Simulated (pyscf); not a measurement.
H₂N–Al(NH₂)–NH₂ (SMILES [NH2][Al]([NH2])[NH2]) + CH₄ (SMILES C) → H₃C–Al(NH₂)–NH₂ (SMILES [CH3][Al]([NH2])[NH2]) + NH₃ (SMILES N), a four-centre exchange (singlet surface; Al–N, C–H broken, Al–C, H–N formed). PySCF, gas phase, ωB97X-D3(BJ)/def2-SVP geometries. Energies in eV from the separated reactants.

Small-basis levels: PySCF, no dispersion term, spherical d functions. AM1 to PM7: differences of heats of formation from MOPAC, which are fitted to 298 K values and so differ in kind from electronic energies by zero-point and thermal terms. Cost: rough CPU time at the saddle relative to B3LYP/6-31G*, from one job on a shared machine.

```
level                   barrier  reaction energy        cost
----------------------  -------  ---------------  ----------
HF/6-31G*                  2.22            +0.98        0.08
MP2/6-31G*                 1.59            +0.96         0.1
BP86/6-31G*                1.23            +0.84           1
PBE/6-31G*                 1.12            +0.83           1
B3LYP/STO-3G               1.29            +0.86         0.5
B3LYP/6-31G*               1.50            +0.92           1
M06-2X/6-31G*              1.30            +0.93           3
AM1                        2.40            +0.65           –
PM7                        1.26            +1.10           –
ωB97M-D3(BJ)/def2-TZVP     1.42            +0.85           –
```

Against the last row the barrier runs from -0.30 (PBE/6-31G*) to +0.98 eV (AM1). ωB97M-D3(BJ)/def2-TZVP has limits of its own. On the product side the descent ends in an adduct with a Al–N contact, 0.95 eV under the separated species and 1.46 eV under the saddle at ωB97X-D3(BJ)/def2-TZVP. What is counted as broken (Al–N) persists as a longer contact in the product adduct; parting that adduct is a step of its own. At the saddle there is also a short Al–H contact that neither side keeps. One saddle was located; it need not be the lowest between these sides.
